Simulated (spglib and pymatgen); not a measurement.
Simulated powder pattern, Cu Kα1, λ = 1.54056 Å (kinematic, ideal powder, no thermal factors, no anomalous dispersion; the 14 strongest lines at most, above 1 %, up to 2θ = 90°):

```csv
2θ (°),I/Imax (%)
20.49,25
22.94,27
24.85,100
26.93,36
28.03,67
29.14,84
32.67,17
35.66,29
40.88,66
41.68,20
45.44,20
46.88,20
50.98,22
55.51,24
```

Q: To which candidate does the pattern belong?
(A) CsSnI3, P4/mbm (No. 127), a = b = 8.6604 Å, c = 6.3612 Å, α = β = γ = 90.00°
(B) SnICl, Pnma (No. 62), a = 8.7895 Å, b = 4.4100 Å, c = 10.4283 Å, α = β = γ = 90.00°
(C) TlSnI3, Cmcm (No. 63), a = 4.6103 Å, b = 15.0917 Å, c = 11.7908 Å, α = β = γ = 90.00°
(D) Cs2SnBr6, Fm-3m (No. 225), a = b = c = 10.9863 Å, α = β = γ = 90.00°

A: A, CsSnI3, P4/mbm (No. 127), a = b = 8.6604 Å, c = 6.3612 Å, α = β = γ = 90.00°

Other candidates: TlSnI3, DFT-relaxed, Materials Project mp-1205533; SnICl, DFT-relaxed, Materials Project mp-571146; Cs2SnBr6, DFT-relaxed, Materials Project mp-641923.

Structure: Materials Project mp-616378, relaxed with DFT. Analysis: spglib and pymatgen, 0.01 Å.
